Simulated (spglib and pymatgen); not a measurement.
**CdPPd5: one structure**

This cell was written in a non-standard basis with a shifted origin.

```cif
data_CdPPd5
_chemical_formula_sum 'Cd1 P1 Pd5'
_space_group_name_H-M_alt 'P 1'
_space_group_IT_number 1
_cell_length_a 3.94199
_cell_length_b 7.01002
_cell_length_c 5.57482
_cell_angle_alpha 90.000
_cell_angle_beta 45.000
_cell_angle_gamma 90.000
loop_
_space_group_symop_operation_xyz
  'x, y, z'
loop_
_atom_site_label
_atom_site_type_symbol
_atom_site_fract_x
_atom_site_fract_y
_atom_site_fract_z
_atom_site_occupancy
Cd1 Cd 0.32866 0.26326 0.50928 1
P1 P 0.32866 0.76326 0.00928 1
Pd1 Pd 0.82866 0.96254 0.50928 1
Pd2 Pd 0.32866 0.26326 0.00928 1
Pd3 Pd 0.82866 0.56398 0.50928 1
Pd4 Pd 0.82866 0.96254 0.00928 1
Pd5 Pd 0.82866 0.56398 0.00928 1
```

Task: Reduce this cell to its standard setting and name the space group.

Result: Tetragonal, point group 4/mmm, Pearson symbol tP7; the primitive cell holds 7 atoms. Sites, in one of the equivalent choices of origin:

Space group P4/mmm (No. 123); a = 3.942 Å, b = 3.942 Å, c = 7.010 Å, α = 90.00°, β = 90.00°, γ = 90.00°

```tsv
atom	site	symmetry	x	y	z
Cd	1c	4/mmm	0.5000	0.5000	0.0000
P	1b	4/mmm	0.0000	0.0000	0.5000
Pd	1a	4/mmm	0.0000	0.0000	0.0000
Pd	4i	2mm.	0.0000	0.5000	0.3007
```

The structure is the DFT-relaxed one (GGA, GGA+U or r2SCAN) of Materials Project entry mp-1078100. By spglib and pymatgen, symprec 0.01 Å.
